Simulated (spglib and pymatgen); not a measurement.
Space group Cmcm (No. 63); a = 4.116 Å, b = 14.681 Å, c = 17.243 Å, α = β = γ = 90.00°

```csv
atom,site,symmetry,x,y,z
Cs,4c,m2m,0.0000,0.0611,0.7500
Tm,8f,m..,0.0000,0.1924,0.0916
Cu,8f,m..,0.0000,0.4171,0.0330
Cu,4c,m2m,0.0000,0.6558,0.2500
Se,8f,m..,0.0000,0.5628,0.1121
Se,8f,m..,0.0000,0.1697,0.5698
Se,4c,m2m,0.0000,0.2381,0.2500
```

Task: Compute the powder pattern for neutron radiation (λ = 1.5401 Å).

Result: Simulated powder pattern, neutron, λ = 1.5401 Å (kinematic, ideal powder, no thermal factors, coherent scattering alone; the 30 strongest lines at most, above 1 %, up to 2θ = 90°):

```json
[
 {"2θ (°)": "10.25", "d (Å)": "8.622", "I/Imax (%)": "25", "hkl": "(002)"},
 {"2θ (°)": "28.30", "d (Å)": "3.150", "I/Imax (%)": "36", "hkl": "(130)"},
 {"2θ (°)": "28.56", "d (Å)": "3.121", "I/Imax (%)": "20", "hkl": "(025)"},
 {"2θ (°)": "28.78", "d (Å)": "3.099", "I/Imax (%)": "57", "hkl": "(131)"},
 {"2θ (°)": "30.17", "d (Å)": "2.959", "I/Imax (%)": "54", "hkl": "(132)"},
 {"2θ (°)": "31.08", "d (Å)": "2.874", "I/Imax (%)": "56", "hkl": "(006)"},
 {"2θ (°)": "35.25", "d (Å)": "2.543", "I/Imax (%)": "42", "hkl": "(134)"},
 {"2θ (°)": "37.59", "d (Å)": "2.390", "I/Imax (%)": "54", "hkl": "(150)"},
 {"2θ (°)": "38.51", "d (Å)": "2.335", "I/Imax (%)": "40", "hkl": "(027)"},
 {"2θ (°)": "39.06", "d (Å)": "2.303", "I/Imax (%)": "35", "hkl": "(152)"},
 {"2θ (°)": "42.53", "d (Å)": "2.123", "I/Imax (%)": "21", "hkl": "(136)"},
 {"2θ (°)": "43.95", "d (Å)": "2.058", "I/Imax (%)": "78", "hkl": "(200)"},
 {"2θ (°)": "46.15", "d (Å)": "1.965", "I/Imax (%)": "43", "hkl": "(155)"},
 {"2θ (°)": "46.76", "d (Å)": "1.940", "I/Imax (%)": "100", "hkl": "(137)"},
 {"2θ (°)": "49.62", "d (Å)": "1.835", "I/Imax (%)": "20", "hkl": "(080)"},
 {"2θ (°)": "49.88", "d (Å)": "1.826", "I/Imax (%)": "35", "hkl": "(172)"},
 {"2θ (°)": "54.80", "d (Å)": "1.673", "I/Imax (%)": "41", "hkl": "(206)"},
 {"2θ (°)": "55.90", "d (Å)": "1.643", "I/Imax (%)": "22", "hkl": "(175)"},
 {"2θ (°)": "59.83", "d (Å)": "1.544", "I/Imax (%)": "38", "hkl": "(227)"},
 {"2θ (°)": "68.42", "d (Å)": "1.370", "I/Imax (%)": "24", "hkl": "(280)"},
 {"2θ (°)": "69.50", "d (Å)": "1.351", "I/Imax (%)": "18", "hkl": "(1 1 12)"},
 {"2θ (°)": "71.95", "d (Å)": "1.311", "I/Imax (%)": "21", "hkl": "(1 5 11)"},
 {"2θ (°)": "76.76", "d (Å)": "1.240", "I/Imax (%)": "21", "hkl": "(198)"},
 {"2θ (°)": "81.79", "d (Å)": "1.176", "I/Imax (%)": "18", "hkl": "(1 1 14)"},
 {"2θ (°)": "82.38", "d (Å)": "1.169", "I/Imax (%)": "19", "hkl": "(355)"},
 {"2θ (°)": "82.82", "d (Å)": "1.164", "I/Imax (%)": "44", "hkl": "(337)"},
 {"2θ (°)": "82.90", "d (Å)": "1.163", "I/Imax (%)": "19", "hkl": "(2 2 12)"},
 {"2θ (°)": "85.07", "d (Å)": "1.139", "I/Imax (%)": "25", "hkl": "(1 7 12)"},
 {"2θ (°)": "85.99", "d (Å)": "1.129", "I/Imax (%)": "19", "hkl": "(2 10 5)"},
 {"2θ (°)": "86.06", "d (Å)": "1.128", "I/Imax (%)": "23", "hkl": "(1 11 7)"}
]
```

Coordinates from mp-581749 of the Materials Project (computed, not measured). By spglib and pymatgen, symprec 0.01 Å.
